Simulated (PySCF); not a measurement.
Gas-phase reaction: C2H6 + 2 C3H7 (i-propyl) = 2 C4H10 (isobutane)

Energies from PySCF, thermal terms from the rigid-rotor harmonic-oscillator model, ideal gas at 1 bar. The comparison is the NASA 1993 polynomial table, which mixes measured and estimated data. † marks an energy on the PBE0/def2-TZVP geometry and frequencies; other levels use their own. 6-31G* has spherical d functions here. Open shells (unrestricted): C3H7 (i-propyl) (multiplicity 2); the rest are closed-shell singlets. B3LYP is the form with VWN-RPA correlation. The harmonic model lacks anharmonicity and excited electronic states, which grow with temperature; levels with a mode under 35 cm⁻¹ are left out. Internal rotation in C2H6, C3H7 (i-propyl), C4H10 (isobutane) is treated as a harmonic vibration of one conformer, which makes the entropy rough. The table's entry may be an old estimate for C3H7 (i-propyl) (not checked at source).

log10 K (1 bar standard state):

```csv
T (K),table,B3LYP/6-31G*,B3LYP/def2-TZVP†,BLYP/def2-TZVP†
600,21.3,16.0,14.4,13.1
800,13.3,9.0,7.7,6.8
1200,5.5,2.0,1.1,0.5
1600,1.7,-1.4,-2.1,-2.6
1800,0.4,-2.6,-3.2,-3.6
```
Ten kJ in ΔG° is worth 0.87 decades in K at 600 K and 0.29 at 1800 K.
